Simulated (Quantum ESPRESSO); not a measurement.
Field gradients of CsCaIBr2 from a PBE PAW density (pw.x of a modified build of Quantum ESPRESSO, JTH datasets) with the all-electron reconstruction of Petrilli and co-workers, 20 Ha, k-mesh 4×4×4 through Γ:

```
CELL_PARAMETERS angstrom
      5.74350     0.00000     0.00000
      0.00000     6.33848     0.00000
      0.00000     0.00000     5.74350
ATOMIC_POSITIONS crystal
  Cs 0.00000 0.00000 0.00000
  Ca 0.50000 0.50000 0.50000
  I  0.50000 0.00000 0.50000
  Br 0.00000 0.50000 0.50000
  Br 0.50000 0.50000 0.00000
```
The cell was made here from a computed Materials Project entry: one of 3 Br replaced by I, cell and atoms relaxed (PBE without dispersion, pw.x of Quantum ESPRESSO, symmetry kept). The parent is CsCaBr3 in Pm-3m; whether this form has been observed was not checked. The swapped cell is a model, not a known phase. Stability against distortions was not tested.

Vzz is the sum of three terms, each taken along its main axis: the smooth valence density, the ions (nucleus and frozen core) with the augmentation charges of all other spheres, and the all-electron minus smooth density in the atom's own sphere. The split hangs on the datasets.  Cores are frozen. Against all-electron runs on small test molecules, this scheme's |Vzz| missed by −5 % on Br. Cs, Ca, I had no test against all-electron runs. Spin–orbit coupling is left out, a limit on Cs, I.

| site | smooth valence density | ions and other spheres | own sphere | Vzz (a.u.) |
|---|---|---|---|---|
| Cs (atom 1) | -0.003 | 0.003 | … | … |
| Ca (atom 2) | 0.059 | -0.057 | … | … |
| I (atom 3) | -0.132 | 0.148 | … | … |
| Br (atoms 4, 5) | -0.189 | 0.215 | … | … |

**Question.** Fill in the missing entries.

**Answer.** 
- Cs (atom 1), own sphere: 0.116
- Cs (atom 1), Vzz (a.u.): 0.116
- Ca (atom 2), own sphere: 0.166
- Ca (atom 2), Vzz (a.u.): 0.168
- I (atom 3), own sphere: 1.555
- I (atom 3), Vzz (a.u.): 1.571
- Br (atoms 4, 5), own sphere: 1.082
- Br (atoms 4, 5), Vzz (a.u.): 1.108
